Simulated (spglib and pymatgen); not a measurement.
# BaCdAsF in P4/nmm

Space group P4/nmm, origin choice 1 (No. 129); a = 4.4832 Å, b = 4.4832 Å, c = 9.6533 Å, α = 90.00°, β = 90.00°, γ = 90.00°

```
atom  site  symmetry       x       y       z
----  ----  --------  ------  ------  ------
Ba      2c       4mm  0.5000  0.0000  0.1549
Cd      2b      -4m2  0.5000  0.5000  0.5000
As      2c       4mm  0.0000  0.5000  0.3219
F       2a      -4m2  0.0000  0.0000  0.0000
```

Question: Decompose the zone-centre vibrations into irreducible representations and say which are IR or Raman active.

Answer: Point group 4/mmm, 8 atoms in the primitive cell, 24 modes. Γ = 2A1g + 2B1g + 4Eg + 4A2u + 4Eu. Acoustic: A2u + Eu. IR active: 3A2u + 3Eu. Raman active: 2A1g + 2B1g + 4Eg. Silent: none. (Labels as in phonopy's character tables, standard setting.)

The structure is the DFT-relaxed one (GGA, GGA+U or r2SCAN) of Materials Project entry mp-1095151. Analysis: spglib and pymatgen, 0.01 Å.
